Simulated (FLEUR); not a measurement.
A self-consistent single point of AlN (R3m, 2 atoms in the cell) with FLEUR.

Method of the run: PBEsol, all-electron FLAPW (FLEUR), scalar-relativistic valence.

The change in words: lattice scaled by 0.98; lo: {Al: [], N: []} → {Al: [SCLO 3s eDeriv=2], N: [SCLO 2s eDeriv=2]}. Reference geometry:
```yaml
crystal:
  lattice:
    - [0.00000, 2.20095, 2.20095]
    - [2.20095, 0.00000, 2.20095]
    - [2.20095, 2.20095, 0.00000]
  atoms:
    - { symbol: Al, position: [0.00656, 0.00656, 0.00656] }
    - { symbol: N, position: [0.25000, 0.25000, 0.25000] }
```

Reference input (self-consistent single point, DFT, PBEsol, all-electron FLAPW (FLEUR), scalar-relativistic valence): Kmax = 4.7 1/bohr; GmaxXC = 18.8 1/bohr; xcFunctional = PBEs; jspins = 1; l_soc = F; mode = hist; fermiSmearingEnergy = 0.00183747 Htr; mesh (inpgen div1-3) = 4 4 4; inpgen gamma flag = true; Gmax = 18.8 1/bohr; numbands = 0; maxIterBroyd = 40. This run's input differs from it in these lines:

```diff
@@ -3,5 +3,5 @@
 &input film=f /
-0.0000000000 4.1591927140 4.1591927140
-4.1591927140 -0.0000000000 4.1591927140
-4.1591927140 4.1591927140 -0.0000000000
+-0.0000000000 4.0760088597 4.0760088597
+4.0760088597 0.0000000000 4.0760088597
+4.0760088597 4.0760088597 -0.0000000000
 1.0
@@ -44,5 +44,5 @@
          <bravaisMatrix>
-            <row-1>    0.0000000000000000     4.1591927139999996     4.1591927139999996</row-1>
-            <row-2>    4.1591927139999996     0.0000000000000000     4.1591927139999996</row-2>
-            <row-3>    4.1591927139999996     4.1591927139999996     0.0000000000000000</row-3>
+            <row-1>    0.0000000000000000     4.0760088596999999     4.0760088596999999</row-1>
+            <row-2>    4.0760088596999999     0.0000000000000000     4.0760088596999999</row-2>
+            <row-3>    4.0760088596999999     4.0760088596999999     0.0000000000000000</row-3>
          </bravaisMatrix>
@@ -61,2 +61,3 @@
          <energyParameters s="3" p="3" d="3" f="4"/>
+         <lo type="SCLO" l="0" n="3" eDeriv="2"/>
       </species>
@@ -72,2 +73,3 @@
          <energyParameters s="2" p="2" d="3" f="4"/>
+         <lo type="SCLO" l="0" n="2" eDeriv="2"/>
       </species>
```

Log, with long lists cut:

```
      Welcome to FLEUR        (www.flapw.de)
      MaX-Release 8.1          (www.max-centre.eu)

 ========== k-point set info ==========
 Selected k-point list: default-1
 k-point list type: mesh
 4 x 4 x 4
 Number of k points: 13

 ------------Calculation Setup---------------------------
 Number of basis functions:          261
************FLEUR-Warning*****************
Error message: Too low eigenvalue detected
Error occurred in subroutine: fermi
Hint: If the lowest eigenvalue is more than 1Htr below the lowest energy parameter, you probably have picked up a ghoststate
Error from PE:0/1
Warnings not ignored. To make the warning nonfatal create a file 'JUDFT_WARN_ONLY' in the working directory or start FLEUR with the -warn_only command line option.
```

The program stopped with an error. 

The starting cell has typed, rounded lattice constants, without a prior relaxation at this level. Its lattice was rescaled by up to half a per cent. One atom was moved a little off its site on purpose. For this run, on top of that: lattice scaled by 0.98. Values depend on the basis (sphere radii, cutoffs, local orbitals), which need not be converged.
